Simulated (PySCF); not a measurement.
Calculation: PBE-D3(BJ)/def2-TZVP // B3LYP-D3(BJ)/def2-TZVP (PySCF). All species are isolated molecules in the gas phase. One relaxed conformer stands for a flexible species; it need not be the lowest. Excitations are Tamm–Dancoff values on a coarser integration grid. The basis has no diffuse functions, so Rydberg states are missing or too high.

Reference species (SMILES): `O=C=CO` (neutral, multiplicity 1).

```
Item                      Result
----------------------  --------
HOMO–LUMO gap            2.77 eV
HOMO                    -5.44 eV
S1–T1 gap (TDA)          0.48 eV
S1 oscillator strength     0.001
```

Changed species: `O=CC=O` (O–C–C–O torsion 180°).

Problem. What does the change do to the HOMO–LUMO gap, HOMO, S1–T1 gap (TDA) and S1 oscillator strength?

Solution. the HOMO–LUMO gap decreases by 0.80 eV, to 1.97 eV; the HOMO falls by 0.80 eV, to -6.24 eV; the S1–T1 gap (TDA) increases by 0.11 eV, to 0.59 eV; the S1 oscillator strength is nearly the same.
